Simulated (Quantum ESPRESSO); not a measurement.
# Convergence study of the k-point mesh for Si (R-3m, 2 atoms in the cell)

```
Si
1.0
    0.00000     2.70735     2.70735
    2.70735     0.00000     2.70735
    2.70735     2.70735     0.00000
Si
2
Cartesian
  0.02887   0.02887   0.02887
  1.35368   1.35368   1.35368
```

Method: PBEsol, PseudoDojo standard norm-conserving (PBESOL) pseudopotentials (plane waves; Quantum ESPRESSO).

Base settings: ecutwfc = 40 Ry; occupations = smearing; smearing = fd; degauss = 0.000734986 Ry; potentials = {Si: Si.upf}; K_POINTS = automatic 8 8 8 0 0 0; conv_thr = 1e-11 Ry; mixing_beta = 0.5.

The second cell is the first with its lattice scaled by 0.98.

Only quantities that move along the ladder and can be compared are tabulated.

The count of work is k-points × plane waves × bands × iterations; it is no time. Core times come from one kind of shared machine, to one figure; runs under 30 s give none.

The starting cell has typed, rounded lattice constants, without a prior relaxation at this level. Its lattice was rescaled by up to half a per cent. One atom was moved a little off its site on purpose.

```tsv
K_POINTS	free energy less the last step's (meV/atom)	energy of the compressed cell less the first (meV/atom)	pressure (GPa)	largest difference of a force vector from the last step's (eV/Å)	gap on the mesh (eV)	count of work / last	core time / last (rough)
automatic 2 2 2 0 0 0	1323.78	94.25	9.07	0.209	0.200	0.0039	–
automatic 3 3 3 0 0 0	324.48	46.86	3.02	0.067	0.406	0.0057	–
automatic 4 4 4 0 0 0	100.08	35.72	1.63	0.026	0.336	0.011	–
automatic 5 5 5 0 0 0	34.76	32.15	1.19	0.011	0.294	0.016	–
automatic 6 6 6 0 0 0	13.08	30.89	1.04	0.005	0.357	0.031	–
automatic 7 7 7 0 0 0	5.23	30.43	0.99	0.002	0.289	0.038	–
automatic 8 8 8 0 0 0	2.18	30.26	0.97	0.001	0.342	0.056	–
automatic 9 9 9 0 0 0	0.94	30.19	0.97	0.001	0.297	0.073	–
automatic 10 10 10 0 0 0	0.42	30.17	0.96	0.000	0.304	0.10	–
automatic 11 11 11 0 0 0	0.19	30.16	0.96	0.000	0.307	0.13	–
automatic 12 12 12 0 0 0	0.09	30.15	0.96	0.000	0.293	0.16	–
automatic 14 14 14 0 0 0	0.02	30.15	0.96	0.000	0.291	0.25	0.3
automatic 15 15 15 0 0 0	0.01	30.15	0.96	0.000	0.305	0.30	0.3
automatic 17 17 17 0 0 0	0.00	30.15	0.96	0.000	0.295	0.42	0.3
automatic 18 18 18 0 0 0	0.00	30.15	0.96	0.000	0.298	0.50	0.3
automatic 20 20 20 0 0 0	0.00	30.15	0.96	0.000	0.302	0.68	0.5
automatic 23 23 23 0 0 0	0.00	30.15	0.96	0.000	0.293	1.0	1
```

Coarsest K_POINTS that holds the forces within 0.02 eV/Å of the last step, with all finer ones: automatic 5 5 5 0 0 0, at 0.016 of the last step's count of work; the step before is off by 0.026 eV/Å.

Coarsest K_POINTS that holds the pressure within 0.1 GPa of the last step, with all finer ones: automatic 6 6 6 0 0 0, at 0.031 of the last step's count of work; the step before is off by 0.23 GPa.

Coarsest K_POINTS that holds the free energy within 0.5 meV/atom of the last step, with all finer ones: automatic 10 10 10 0 0 0, at 0.10 of the last step's count of work; the step before is off by 0.94 meV/atom.

The energy difference between the two cells stays within 1 meV/atom of the last step's from automatic 6 6 6 0 0 0 on, the total only from automatic 9 9 9 0 0 0 on: much of the error is common to both cells and cancels.

The gap on the mesh jumps up and down from mesh to mesh; it is no smooth measure of convergence.
